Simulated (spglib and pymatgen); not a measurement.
Data:

```
Er2MgSe4
1.0
    0.00000     5.76993     5.76993
    5.76993     0.00000     5.76993
    5.76993     5.76993     0.00000
Er Mg Se
4 2 8
Direct
  0.12500   0.62500   0.62500
  0.62500   0.62500   0.12500
  0.62500   0.12500   0.62500
  0.62500   0.62500   0.62500
  0.25000   0.25000   0.25000
  0.00000   0.00000   0.00000
  0.85964   0.38012   0.38012
  0.86988   0.86988   0.39036
  0.38012   0.85964   0.38012
  0.86988   0.86988   0.86988
  0.38012   0.38012   0.38012
  0.86988   0.39036   0.86988
  0.38012   0.38012   0.85964
  0.39036   0.86988   0.86988
```

Question: Reduce this cell to its standard setting and name the space group.

Answer: Cubic, point group m-3m, Pearson symbol cF56, spinel structure; the primitive cell holds 14 atoms. Sites, in one of the equivalent choices of origin:

Space group Fd-3m, origin choice 1 (No. 227); a = b = c = 11.540 Å, α = β = γ = 90.00°

```csv
atom,site,symmetry,x,y,z
Er,16c,.-3m,0.1250,0.1250,0.1250
Mg,8b,-43m,0.5000,0.5000,0.5000
Se,32e,.3m,0.3699,0.3699,0.3699
```

Structure: Materials Project mp-1103561, relaxed with DFT. By spglib and pymatgen, symprec 0.01 Å.
